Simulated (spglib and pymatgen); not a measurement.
V2CoS4 structure problem

V₂CoS₄: monoclinic, a = 12.2386 Å, b = 3.2622 Å, c = 5.8119 Å, α = 90.00°, β = 116.63°, γ = 90.00°.

Task: Give the spacings of the planes (1 -2 3) and (012) and the angle between them.

Result: d(1 -2 3) = 1.143 Å, d(012) = 2.032 Å, angle between normals 83.3°; both lie in the zone [-7 -2 1].

Task: Compute d for (1 1 -1) and (3 2 -2) and their interplanar angle.

Result: d(1 1 -1) = 2.844 Å, d(3 2 -2) = 1.408 Å, angle between normals 7.4°; both lie in the zone [0 -1 -1].

Task: Compute d for (-1 1 0) and (001) and their interplanar angle.

Result: d(-1 1 0) = 3.126 Å, d(001) = 5.195 Å, angle between normals 97.4°; both lie in the zone [110].

Structure: Materials Project mp-1077935, relaxed with DFT. Analysis: spglib and pymatgen, 0.01 Å.
